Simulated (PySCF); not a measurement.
These are B3LYP-D3(BJ)/def2-TZVP // B3LYP-D3(BJ)/def2-SVP (PySCF) values and carry that method's errors. Gas-phase values, no solvent. One relaxed conformer stands for a flexible species; it need not be the lowest. B3LYP has the VWN-RPA correlation part, as in Gaussian. Excitations are Tamm–Dancoff values on a coarser integration grid. The basis has no diffuse functions, so Rydberg states are missing or too high.

Reference species (SMILES): `C[N](C)[SnH3]` (neutral, multiplicity 1).

The S1–T1 gap (TDA) is 0.50 eV, the S1 oscillator strength is 0.031 and the HOMO–LUMO gap comes out as 5.47 eV.

Changed species: `C[N](C)[SnH]([N](C)C)[N](C)C` (1 of 4 N(CH3)2 replaced by H; the reference has 3 of 4 N(CH3)2 replaced by H).

### Question
Give the shifts of the S1–T1 gap (TDA), S1 oscillator strength and HOMO–LUMO gap.

### Answer
the S1–T1 gap (TDA) goes up by 0.02 eV, to 0.52 eV; the S1 oscillator strength stays essentially unchanged; the HOMO–LUMO gap falls by 0.03 eV, to 5.44 eV.
